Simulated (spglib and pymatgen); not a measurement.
An unreduced description of a crystal follows.

```yaml
crystal:
  lattice:
    - [7.31912, -0.05718, 5.87738]
    - [11.37805, 1.41906, 0.83715]
    - [-2.07689, 4.00235, -4.87093]
  atoms:
    - { symbol: Co, position: [0.21936, 0.15016, 0.38311] }
    - { symbol: Co, position: [0.96936, 0.65016, 0.38311] }
    - { symbol: Ni, position: [0.09436, 0.40016, 0.88311] }
    - { symbol: Ni, position: [0.09436, 0.90016, 0.38311] }
    - { symbol: Ni, position: [0.09436, 0.90016, 0.88311] }
    - { symbol: Ni, position: [0.59436, 0.40016, 0.38311] }
    - { symbol: S, position: [0.35029, 0.88830, 0.38311] }
    - { symbol: S, position: [0.31471, 0.91202, 0.85939] }
    - { symbol: S, position: [0.87401, 0.88830, 0.90683] }
    - { symbol: S, position: [0.82657, 0.41202, 0.85939] }
    - { symbol: S, position: [0.82657, 0.41202, 0.38311] }
    - { symbol: S, position: [0.36215, 0.38830, 0.90683] }
    - { symbol: S, position: [0.83843, 0.91202, 0.38311] }
    - { symbol: S, position: [0.36215, 0.38830, 0.38311] }
```

Question: Determine the space group and list the independent atoms.

Answer: Cubic, point group m-3m, Pearson symbol cF56, spinel structure; the primitive cell holds 14 atoms. Sites, in one of the equivalent choices of origin:

Space group Fd-3m, origin choice 1 (No. 227); a = 9.387 Å, b = 9.387 Å, c = 9.387 Å, α = 90.00°, β = 90.00°, γ = 90.00°

```tsv
atom	site	symmetry	x	y	z
Co	8a	-43m	0.0000	0.0000	0.0000
Ni	16d	.-3m	0.6250	0.6250	0.6250
S	32e	.3m	0.3809	0.3809	0.3809
```

The structure is the DFT-relaxed one (GGA, GGA+U or r2SCAN) of Materials Project entry mp-672235. By spglib and pymatgen, symprec 0.01 Å.
